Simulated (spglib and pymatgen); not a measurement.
Space group P6₃cm (No. 185); a = b = 6.053 Å, c = 11.351 Å, α = β = 90.00°, γ = 120.00°

```json
[
 {"atom": "Tm", "site": "4b", "symmetry": "3..", "x": "0.3333", "y": "0.6667", "z": "0.2278"},
 {"atom": "Tm", "site": "2a", "symmetry": "3.m", "x": "0.0000", "y": "0.0000", "z": "0.2729"},
 {"atom": "Mn", "site": "6c", "symmetry": "..m", "x": "0.3335", "y": "0.3335", "z": "0.4972"},
 {"atom": "O", "site": "4b", "symmetry": "3..", "x": "0.3333", "y": "0.6667", "z": "0.0179"},
 {"atom": "O", "site": "6c", "symmetry": "..m", "x": "0.3608", "y": "0.3608", "z": "0.3327"},
 {"atom": "O", "site": "6c", "symmetry": "..m", "x": "0.3055", "y": "0.3055", "z": "0.6620"},
 {"atom": "O", "site": "2a", "symmetry": "3.m", "x": "0.0000", "y": "0.0000", "z": "0.4727"}
]
```

In the conventional cell, repeated periodically, the O atom at (0.0000, 0.0000, 0.4727) of the first cell is removed; no atom relaxes.

Question: Give the symmetry of the changed crystal and its independent sites.

Answer: Trigonal, point group 3m (order 6, from 12), Pearson symbol hP29. (No energy is implied.) Sites in one of the equivalent settings:

Space group P31m (No. 157); a = 6.0532 Å, b = 6.0532 Å, c = 11.3509 Å, α = 90.00°, β = 90.00°, γ = 120.00°

```json
[
 {"atom": "Tm", "site": "2b", "symmetry": "3..", "x": "0.3333", "y": "0.6667", "z": "0.2278"},
 {"atom": "Tm", "site": "2b", "symmetry": "3..", "x": "0.3333", "y": "0.6667", "z": "0.7278"},
 {"atom": "Tm", "site": "1a", "symmetry": "3.m", "x": "0.0000", "y": "0.0000", "z": "0.2729"},
 {"atom": "Tm", "site": "1a", "symmetry": "3.m", "x": "0.0000", "y": "0.0000", "z": "0.7729"},
 {"atom": "Mn", "site": "3c", "symmetry": "..m", "x": "0.3335", "y": "0.3335", "z": "0.4972"},
 {"atom": "Mn", "site": "3c", "symmetry": "..m", "x": "0.6665", "y": "0.6665", "z": "0.9972"},
 {"atom": "O", "site": "2b", "symmetry": "3..", "x": "0.3333", "y": "0.6667", "z": "0.0179"},
 {"atom": "O", "site": "2b", "symmetry": "3..", "x": "0.3333", "y": "0.6667", "z": "0.5179"},
 {"atom": "O", "site": "3c", "symmetry": "..m", "x": "0.3608", "y": "0.3608", "z": "0.3327"},
 {"atom": "O", "site": "3c", "symmetry": "..m", "x": "0.6392", "y": "0.6392", "z": "0.8327"},
 {"atom": "O", "site": "3c", "symmetry": "..m", "x": "0.6945", "y": "0.6945", "z": "0.1620"},
 {"atom": "O", "site": "3c", "symmetry": "..m", "x": "0.3055", "y": "0.3055", "z": "0.6620"},
 {"atom": "O", "site": "1a", "symmetry": "3.m", "x": "0.0000", "y": "0.0000", "z": "0.9727"}
]
```

The structure is the DFT-relaxed one (GGA, GGA+U or r2SCAN) of Materials Project entry mp-554211. (spglib and pymatgen; tolerance 0.01 Å.)
